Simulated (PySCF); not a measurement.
A run for PySCF: R-HF/3-21G on BeF+, 2S+1 = 1, a point of a bond scan (R = 1.326 Å). Charge +1.

```python
from pyscf import gto, scf, dft, mp
from pyscf.data.elements import chemcore

mol = gto.M(
    atom='''
    Be    0.00000000    0.00000000    0.00000000
    F     0.00000000    0.00000000    1.32557700
    ''',
    basis='3-21g',
    charge=1, spin=0, verbose=3, max_memory=1800)
mf = scf.RHF(mol)
mf.conv_tol = 1e-8
mf.max_cycle = 100
mf.kernel()
if not mf.converged:
    mf = mf.newton().run(mf.mo_coeff, mf.mo_occ)
```

It printed:

```
converged SCF energy = -113.173218777827
```

The calculation finished and met its thresholds.

Cost: roughly 0.05 core-seconds.
